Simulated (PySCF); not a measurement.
SMILES Cc1ccc(F)s1 (C5H5FS), singlet at its GFN2-xTB optimised geometry (Å):

```
12

C     -1.6296    -1.9044    -0.0017
C     -0.7020    -0.7428     0.0000
C      0.6550    -0.7428     0.0000
C      1.2299     0.5520     0.0000
C      0.2757     1.5102    -0.0002
F      0.4694     2.8310    -0.0006
S     -1.3364     0.8799     0.0000
H     -2.2587    -1.8939    -0.8912
H     -1.0613    -2.8310     0.0151
H     -2.2840    -1.8764     0.8688
H      1.2423    -1.6429    -0.0002
H      2.2840     0.7561    -0.0002
```

Computed with B3LYP/def2-TZVP (PySCF 2.14.0). Cells within 0.4 Å of a nucleus heavier than hydrogen are left out (blank, or x).

Map of the electron localisation function on the plane z = 0.0 Å:

```
|0000000000000000000000000|
|0000000000000000000000000|
|0000000000001100000000000|
|0000000000135543100000000|
|0000000000268886300000000|
|0000000000068xx8400000000|
|0000002310037x86100000000|
|0000036763225851000100000|
|000026898578xx43148840000|
|000037990x49xx96699991000|
|00002688xx06477x899993000|
|000014671053032x599992000|
|0000001368842598568850000|
|0000000036x381x7310000000|
|0000000146xx9xx6400000000|
|0000024469747589960000000|
|00000365x4721599994000000|
|00000364x3610299995000000|
|0000013479970079982000000|
|0000001399992005520000000|
|0000000289995000000000000|
|0000000179993000000000000|
|0000000026730000000000000|
|0000000000000000000000000|
|0000000000000000000000000|
```
Scale: ten equal steps from 0.000 (start of '0') to 1.000 (end of '9'), in the order '0123456789'; x runs from -5.00 to 5.00, y from -5.00 (bottom) to 5.00 (top).
